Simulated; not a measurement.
Breaking a bond: FBe (cation, charge +1), lowest triplet found (which spin is the ground state isn't settled by this scan).

Levels: UKS-PBE = unrestricted PBE/cc-pVDZ run with an electronic-structure code; UKS-CAM-B3LYP = unrestricted CAM-B3LYP/cc-pVDZ; FCI = full CI/cc-pVDZ, frozen core.

Energies relative to the lowest point of each curve between 1.55 and 2.23 Å, where full CI is lowest, in kJ/mol; the last columns give the error against full CI:

```json
[
 {"R / Å": "1.11", "UKS-PBE": "597.5", "UKS-CAM-B3LYP": "578.2", "FCI": "609.8", "UKS-PBE − FCI": "-12.3", "UKS-CAM-B3LYP − FCI": "-31.6"},
 {"R / Å": "1.20", "UKS-PBE": "367.9", "UKS-CAM-B3LYP": "351.9", "FCI": "375.5", "UKS-PBE − FCI": "-7.5", "UKS-CAM-B3LYP − FCI": "-23.5"},
 {"R / Å": "1.26", "UKS-PBE": "263.8", "UKS-CAM-B3LYP": "249.9", "FCI": "268.9", "UKS-PBE − FCI": "-5.2", "UKS-CAM-B3LYP − FCI": "-19.1"},
 {"R / Å": "1.33", "UKS-PBE": "176.3", "UKS-CAM-B3LYP": "164.7", "FCI": "179.3", "UKS-PBE − FCI": "-3.0", "UKS-CAM-B3LYP − FCI": "-14.6"},
 {"R / Å": "1.38", "UKS-PBE": "130.4", "UKS-CAM-B3LYP": "120.4", "FCI": "132.3", "UKS-PBE − FCI": "-1.8", "UKS-CAM-B3LYP − FCI": "-11.9"},
 {"R / Å": "1.45", "UKS-PBE": "83.5", "UKS-CAM-B3LYP": "75.4", "FCI": "84.1", "UKS-PBE − FCI": "-0.6", "UKS-CAM-B3LYP − FCI": "-8.7"},
 {"R / Å": "1.49", "UKS-PBE": "63.6", "UKS-CAM-B3LYP": "56.6", "FCI": "63.7", "UKS-PBE − FCI": "-0.1", "UKS-CAM-B3LYP − FCI": "-7.2"},
 {"R / Å": "1.55", "UKS-PBE": "41.0", "UKS-CAM-B3LYP": "35.4", "FCI": "40.6", "UKS-PBE − FCI": "0.3", "UKS-CAM-B3LYP − FCI": "-5.2"},
 {"R / Å": "1.61", "UKS-PBE": "25.1", "UKS-CAM-B3LYP": "20.8", "FCI": "24.5", "UKS-PBE − FCI": "0.6", "UKS-CAM-B3LYP − FCI": "-3.7"},
 {"R / Å": "1.66", "UKS-PBE": "15.8", "UKS-CAM-B3LYP": "12.5", "FCI": "15.2", "UKS-PBE − FCI": "0.6", "UKS-CAM-B3LYP − FCI": "-2.7"},
 {"R / Å": "1.73", "UKS-PBE": "7.2", "UKS-CAM-B3LYP": "5.1", "FCI": "6.7", "UKS-PBE − FCI": "0.5", "UKS-CAM-B3LYP − FCI": "-1.6"},
 {"R / Å": "1.83", "UKS-PBE": "1.2", "UKS-CAM-B3LYP": "0.4", "FCI": "1.0", "UKS-PBE − FCI": "0.2", "UKS-CAM-B3LYP − FCI": "-0.6"},
 {"R / Å": "1.91", "UKS-PBE": "0.0", "UKS-CAM-B3LYP": "0.0", "FCI": "0.0", "UKS-PBE − FCI": "0.0", "UKS-CAM-B3LYP − FCI": "0.0"},
 {"R / Å": "2.07", "UKS-PBE": "2.9", "UKS-CAM-B3LYP": "3.8", "FCI": "2.9", "UKS-PBE − FCI": "0.1", "UKS-CAM-B3LYP − FCI": "0.9"},
 {"R / Å": "2.23", "UKS-PBE": "9.6", "UKS-CAM-B3LYP": "10.5", "FCI": "8.4", "UKS-PBE − FCI": "1.2", "UKS-CAM-B3LYP − FCI": "2.1"},
 {"R / Å": "2.46", "UKS-PBE": "21.4", "UKS-CAM-B3LYP": "21.3", "FCI": "17.0", "UKS-PBE − FCI": "4.5", "UKS-CAM-B3LYP − FCI": "4.4"},
 {"R / Å": "2.70", "UKS-PBE": "33.5", "UKS-CAM-B3LYP": "31.7", "FCI": "24.4", "UKS-PBE − FCI": "9.1", "UKS-CAM-B3LYP − FCI": "7.3"},
 {"R / Å": "3.02", "UKS-PBE": "46.8", "UKS-CAM-B3LYP": "42.8", "FCI": "31.7", "UKS-PBE − FCI": "15.2", "UKS-CAM-B3LYP − FCI": "11.1"},
 {"R / Å": "3.38", "UKS-PBE": "57.5", "UKS-CAM-B3LYP": "51.5", "FCI": "37.3", "UKS-PBE − FCI": "20.2", "UKS-CAM-B3LYP − FCI": "14.3"},
 {"R / Å": "3.82", "UKS-PBE": "65.8", "UKS-CAM-B3LYP": "58.4", "FCI": "41.9", "UKS-PBE − FCI": "24.0", "UKS-CAM-B3LYP − FCI": "16.5"},
 {"R / Å": "4.47", "UKS-PBE": "72.5", "UKS-CAM-B3LYP": "63.9", "FCI": "45.9", "UKS-PBE − FCI": "26.6", "UKS-CAM-B3LYP − FCI": "18.1"},
 {"R / Å": "5.22", "UKS-PBE": "75.6", "UKS-CAM-B3LYP": "66.5", "FCI": "47.9", "UKS-PBE − FCI": "27.7", "UKS-CAM-B3LYP − FCI": "18.7"}
]
```

UKS-PBE is furthest from FCI at 5.22 (27.7 kJ/mol, above); its mean absolute error over the points is 7.3 kJ/mol.

UKS-CAM-B3LYP is furthest from FCI at 1.11 (-31.6 kJ/mol, below); its mean absolute error over the points is 10.2 kJ/mol.
